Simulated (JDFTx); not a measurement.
An input for a modified build of JDFTx (Co(100), linear PCM (GLSSA13), water, 1 M NaF; bohr, hartree) and the course of its log:

```
lattice \
  4.6946188891 0.0000000000 0.0000000000 \
  0.0000000000 4.6946188891 0.0000000000 \
  0.0000000000 0.0000000000 43.4637008664
coords-type Lattice
ion Co 0.0000000000 0.0000000000 -0.1527526090 0
ion Co 0.5000000000 0.5000000000 -0.0763763040 0
ion Co 0.0000000000 0.0000000000 0.0000000000 0
ion Co 0.5000000000 0.5000000000 0.0763763040 0
ion Co 0.0000000000 0.0000000000 0.1527526090 0
ion-species pseudo/co_pbe_v1.2.upf
elec-cutoff 20 100
elec-ex-corr gga-PBE
coulomb-interaction Slab 001
coulomb-truncation-embed 0 0 0
kpoint-folding 10 10 1
elec-smearing Fermi 0.004
elec-n-bands 58
spintype z-spin
elec-initial-magnetization 8.5 no
initial-magnetic-moments Co 1.7 1.7 1.7 1.7 1.7
elec-initial-charge -0.0616
electronic-scf nIterations 100 energyDiffThreshold 1e-08 mixFraction 0.3
fluid LinearPCM
pcm-variant GLSSA13
fluid-solvent H2O
fluid-cation Na+ 1
fluid-anion F- 1
fluid-minimize nIterations 400 knormThreshold 1e-11
wavefunction read f0.wfns
elec-initial-eigenvals f0.eigenvals
fluid-initial-state f0.fluidState
dump-name f0_q0.$VAR
dump End State Ecomponents EigStats BandEigs Forces ElecDensity IonicPositions Fillings Kpoints Dtot FluidDebug BoundCharge FluidDensity
```

```
[one cycle in 5 is shown, and the last three; fluid-solver lines are left out]
	FillingsUpdate:  mu: -0.243222122  nElectrons: 84.938400  magneticMoment: [ Abs: 9.62207  Tot: +8.85210 ]
SCF: Cycle:  0   F: -741.692892078549562   dF: +1.727e+00   |Residual|: 5.926e-01   |deigs|: 2.809e-03
	FillingsUpdate:  mu: -0.210217224  nElectrons: 84.938400  magneticMoment: [ Abs: 9.47435  Tot: +8.79685 ]
SCF: Cycle:  5   F: -743.397802085374110   dF: -6.632e-03   |Residual|: 1.226e-01   |deigs|: 5.399e-03
	FillingsUpdate:  mu: -0.180072947  nElectrons: 84.938400  magneticMoment: [ Abs: 9.57399  Tot: +8.81715 ]
SCF: Cycle: 10   F: -743.421279536499242   dF: -3.169e-04   |Residual|: 5.695e-03   |deigs|: 5.148e-03
	FillingsUpdate:  mu: -0.172123595  nElectrons: 84.938400  magneticMoment: [ Abs: 9.60583  Tot: +8.83114 ]
SCF: Cycle: 15   F: -743.421467236623243   dF: -2.927e-05   |Residual|: 2.177e-03   |deigs|: 6.175e-04
	FillingsUpdate:  mu: -0.173867871  nElectrons: 84.938400  magneticMoment: [ Abs: 9.60250  Tot: +8.84063 ]
SCF: Cycle: 20   F: -743.421480115381996   dF: -1.183e-06   |Residual|: 4.143e-04   |deigs|: 1.183e-03
	FillingsUpdate:  mu: -0.173364753  nElectrons: 84.938400  magneticMoment: [ Abs: 9.60167  Tot: +8.84238 ]
SCF: Cycle: 25   F: -743.421482289854680   dF: +4.102e-07   |Residual|: 5.424e-04   |deigs|: 2.577e-04
	FillingsUpdate:  mu: -0.173553918  nElectrons: 84.938400  magneticMoment: [ Abs: 9.60127  Tot: +8.84135 ]
SCF: Cycle: 30   F: -743.421482741742125   dF: +2.185e-07   |Residual|: 2.338e-04   |deigs|: 4.494e-04
	FillingsUpdate:  mu: -0.173502027  nElectrons: 84.938400  magneticMoment: [ Abs: 9.60129  Tot: +8.84114 ]
SCF: Cycle: 35   F: -743.421482941518775   dF: +1.705e-08   |Residual|: 1.420e-04   |deigs|: 5.042e-05
	FillingsUpdate:  mu: -0.173487369  nElectrons: 84.938400  magneticMoment: [ Abs: 9.60131  Tot: +8.84110 ]
SCF: Cycle: 40   F: -743.421482961256856   dF: -3.889e-08   |Residual|: 8.930e-05   |deigs|: 4.435e-05
	FillingsUpdate:  mu: -0.173484865  nElectrons: 84.938400  magneticMoment: [ Abs: 9.60131  Tot: +8.84109 ]
SCF: Cycle: 45   F: -743.421482993249128   dF: -1.356e-07   |Residual|: 5.263e-05   |deigs|: 2.096e-05
	FillingsUpdate:  mu: -0.173501502  nElectrons: 84.938400  magneticMoment: [ Abs: 9.60131  Tot: +8.84110 ]
SCF: Cycle: 50   F: -743.421482785412422   dF: +2.005e-07   |Residual|: 2.142e-04   |deigs|: 3.942e-05
	FillingsUpdate:  mu: -0.173505140  nElectrons: 84.938400  magneticMoment: [ Abs: 9.60131  Tot: +8.84109 ]
SCF: Cycle: 55   F: -743.421482901708032   dF: +9.346e-08   |Residual|: 1.372e-04   |deigs|: 3.320e-05
	FillingsUpdate:  mu: -0.173494694  nElectrons: 84.938400  magneticMoment: [ Abs: 9.60132  Tot: +8.84108 ]
SCF: Cycle: 60   F: -743.421482999731438   dF: +1.780e-10   |Residual|: 1.216e-05   |deigs|: 3.354e-05
	FillingsUpdate:  mu: -0.173469186  nElectrons: 84.938400  magneticMoment: [ Abs: 9.60132  Tot: +8.84108 ]
SCF: Cycle: 65   F: -743.421482891034884   dF: +9.689e-08   |Residual|: 1.496e-04   |deigs|: 4.723e-05
	FillingsUpdate:  mu: -0.173490179  nElectrons: 84.938400  magneticMoment: [ Abs: 9.60132  Tot: +8.84108 ]
SCF: Cycle: 70   F: -743.421482962828009   dF: -2.815e-08   |Residual|: 8.704e-05   |deigs|: 2.019e-05
	FillingsUpdate:  mu: -0.173499698  nElectrons: 84.938400  magneticMoment: [ Abs: 9.60132  Tot: +8.84108 ]
SCF: Cycle: 75   F: -743.421482986174397   dF: +5.240e-09   |Residual|: 6.715e-05   |deigs|: 7.769e-06
	FillingsUpdate:  mu: -0.173508046  nElectrons: 84.938400  magneticMoment: [ Abs: 9.60132  Tot: +8.84108 ]
SCF: Cycle: 80   F: -743.421482890205880   dF: +9.972e-08   |Residual|: 1.642e-04   |deigs|: 7.992e-06
	FillingsUpdate:  mu: -0.173485332  nElectrons: 84.938400  magneticMoment: [ Abs: 9.60132  Tot: +8.84108 ]
SCF: Cycle: 85   F: -743.421482922208952   dF: -1.717e-09   |Residual|: 1.300e-04   |deigs|: 2.700e-05
	FillingsUpdate:  mu: -0.173503079  nElectrons: 84.938400  magneticMoment: [ Abs: 9.60132  Tot: +8.84108 ]
SCF: Cycle: 90   F: -743.421482988619459   dF: +6.251e-09   |Residual|: 5.459e-05   |deigs|: 1.649e-05
	FillingsUpdate:  mu: -0.173490997  nElectrons: 84.938400  magneticMoment: [ Abs: 9.60132  Tot: +8.84108 ]
SCF: Cycle: 95   F: -743.421482960777553   dF: -2.831e-08   |Residual|: 8.820e-05   |deigs|: 9.114e-06
	FillingsUpdate:  mu: -0.173502855  nElectrons: 84.938400  magneticMoment: [ Abs: 9.60132  Tot: +8.84108 ]
SCF: Cycle: 97   F: -743.421482971827572   dF: +1.173e-08   |Residual|: 9.028e-05   |deigs|: 1.129e-05
	FillingsUpdate:  mu: -0.173499062  nElectrons: 84.938400  magneticMoment: [ Abs: 9.60132  Tot: +8.84108 ]
SCF: Cycle: 98   F: -743.421482986573665   dF: -1.475e-08   |Residual|: 6.308e-05   |deigs|: 5.556e-06
	FillingsUpdate:  mu: -0.173495308  nElectrons: 84.938400  magneticMoment: [ Abs: 9.60132  Tot: +8.84108 ]
SCF: Cycle: 99   F: -743.421482981414897   dF: +5.159e-09   |Residual|: 6.935e-05   |deigs|: 8.508e-06
SCF: None of the convergence criteria satisfied after 100 iterations.
IonicMinimize: Iter:   0  F: -743.421482981414897  |grad|_K:  0.000e+00
IonicMinimize: Converged (|grad|_K<1.000000e-04).
```

This run gave no converged result. The loop ran out of cycles short of its threshold. It has stalled and not diverged: the last ten energies span 2e-07 Ha, so the total is near its end, but levels, forces and charges aren't shown converged.
